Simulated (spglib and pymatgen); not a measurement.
**LaSc₃(BO₃)₄: one structure**

This cell was written in a non-standard basis with a shifted origin.

```
CELL_PARAMETERS angstrom
      9.83336    -5.67729     2.64448
     -4.91668     2.83865     2.64448
      0.00000    -5.67729     2.64448
ATOMIC_POSITIONS crystal
  B  0.63906 0.82517 0.07994
  B  0.18979 0.27444 0.07994
  B  0.63906 0.27444 0.63067
  B  0.08833 0.72371 0.73213
  La 0.13906 0.27444 0.63067
  O  0.04973 0.27444 0.22000
  O  0.76457 0.93069 0.80261
  O  0.10832 0.61819 0.86396
  O  0.63906 0.68511 0.22000
  O  0.34161 0.44625 0.80261
  O  0.16980 0.10263 0.22544
  O  0.77927 0.27444 0.49046
  O  0.22840 0.86378 0.45200
  O  0.51355 0.85148 0.22544
  O  0.93651 0.69740 0.86396
  O  0.63906 0.41465 0.49046
  O  0.49886 0.13424 0.91108
  Sc 0.13906 0.72569 0.17942
  Sc 0.59031 0.27444 0.17942
  Sc 0.68781 0.82319 0.53317
```

Task: What is the symmetry of this crystal? Give space group, standard cell and sites.

Result: Trigonal, point group 32, Pearson symbol hR20; the primitive cell holds 20 atoms. Sites, in one of the equivalent choices of origin:

Space group R32, hexagonal axes (No. 155); a = b = 9.833 Å, c = 7.933 Å, α = β = 90.00°, γ = 120.00°

```csv
atom,site,symmetry,x,y,z
La,3b,32,0.0000,0.0000,0.5000
Sc,9e,.2,0.5488,0.5488,0.5000
B,3a,32,0.0000,0.0000,0.0000
B,9d,.2,0.0000,0.5507,0.0000
O,9d,.2,0.0000,0.1402,0.0000
O,9d,.2,0.0000,0.4107,0.0000
O,18f,1,0.2128,0.1924,0.3179
```

Structure: Materials Project mp-10348, relaxed with DFT. Analysis: spglib and pymatgen, 0.01 Å.
